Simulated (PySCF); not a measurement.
Gas-phase reaction: (CH3)2SiH2 → SiH3 + H2 + C2H3 (vinyl)

Computed with PySCF and rigid-rotor harmonic-oscillator thermochemistry at 1 bar. † marks an energy on the PBE0/def2-TZVP geometry and frequencies; other levels use their own. 6-31G* has spherical d functions here. Open shells (unrestricted): SiH3 (multiplicity 2), C2H3 (vinyl) (multiplicity 2); the rest are closed-shell singlets. B3LYP is the form with VWN-RPA correlation.

```json
[
 {"level": "B3LYP/6-31G*", "ΔH°(298 K), kJ": "…"},
 {"level": "BLYP/def2-TZVP†", "ΔH°(298 K), kJ": "516"},
 {"level": "PBE0/def2-SVP†", "ΔH°(298 K), kJ": "…"},
 {"level": "r2SCAN/def2-TZVP†", "ΔH°(298 K), kJ": "…"},
 {"level": "ωB97M-V/def2-TZVP†", "ΔH°(298 K), kJ": "594"},
 {"level": "ωB97X-V/def2-TZVP†", "ΔH°(298 K), kJ": "598"}
]
```

Fill in the missing entries.


- B3LYP/6-31G*, ΔH°(298 K), kJ: 555
- PBE0/def2-SVP†, ΔH°(298 K), kJ: 586
- r2SCAN/def2-TZVP†, ΔH°(298 K), kJ: 558
